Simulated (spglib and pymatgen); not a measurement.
```cif
data_Cl6Ni2Tl2
_chemical_formula_sum 'Tl2 Ni2 Cl6'
_space_group_name_H-M_alt 'P63/mmc'
_space_group_IT_number 194
_space_group_name_Hall '-P 6c 2c'
_cell_length_a 6.86076
_cell_length_b 6.86076
_cell_length_c 5.86128
_cell_angle_alpha 90.000
_cell_angle_beta 90.000
_cell_angle_gamma 120.000
loop_
_atom_site_label
_atom_site_type_symbol
_atom_site_symmetry_multiplicity
_atom_site_Wyckoff_symbol
_atom_site_fract_x
_atom_site_fract_y
_atom_site_fract_z
_atom_site_occupancy
Tl1 Tl 2 d 0.66667 0.33333 0.25000 1
Ni1 Ni 2 a 0.00000 0.00000 0.00000 1
Cl1 Cl 6 h 0.15958 0.31915 0.25000 1
```

Problem. Do the factor-group analysis of the Γ-point phonons.

Solution. Point group 6/mmm, 10 atoms in the primitive cell, 30 modes. Γ = A1g + A2g + 2B1g + E1g + 3E2g + 3A2u + B1u + 2B2u + 4E1u + 2E2u. Acoustic: A2u + E1u. IR active: 2A2u + 3E1u. Raman active: A1g + E1g + 3E2g. Silent: A2g + 2B1g + B1u + 2B2u + 2E2u. (Labels as in phonopy's character tables, standard setting.)

Coordinates from mp-1205652 of the Materials Project (computed, not measured). Worked out with spglib and pymatgen to 0.01 Å.
